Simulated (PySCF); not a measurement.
Gas-phase reaction: 2 CH₃SiH + 2 H ⇌ vinylsilane + SiH₄

Computed with PySCF (xtb for GFN2) and rigid-rotor harmonic-oscillator thermochemistry at 1 bar. † marks an energy on the PBE0/def2-TZVP geometry and frequencies; other levels use their own. MP2 freezes the core. Open shells (unrestricted): H (multiplicity 2); the rest are closed-shell singlets. GFN2 has no spin-polarisation term. CH₃SiH: computed as isolated molecules; such fragments, hydroxides, amides, oligomers or adducts are transient or little studied in the gas. MP2 isn't extrapolated to the basis-set limit; its ΔH°(298 K) is -704.5 kJ in def2-SVP and -721.2 kJ in def2-TZVPP. The harmonic model lacks anharmonicity and excited electronic states, which grow with temperature; levels with a mode under 35 cm⁻¹ are left out. Internal rotation in CH₃SiH, vinylsilane is treated as a harmonic vibration of one conformer, which makes the entropy rough.

ΔH° and ΔS° at 298 K: GFN2-xTB -862 kJ, -247 J/K; MP2/def2-SVP† -704 kJ, -261 J/K; PBE0/def2-SVP† -708 kJ, -261 J/K.

**Question.** With the heat capacities included, give log10 K (1 bar) at 500, 1000, 1200, 1400, 2000 K from GFN2-xTB, MP2/def2-SVP†, PBE0/def2-SVP†.

**Answer.** 
```
T (K)  GFN2-xTB  MP2/def2-SVP†  PBE0/def2-SVP†
-----  --------  -------------  --------------
500        77.1           59.8            60.1
1000       31.8           22.6            22.7
1200       24.3           16.3            16.5
1400       18.9           11.9            12.0
2000        9.2            3.9             4.0
```
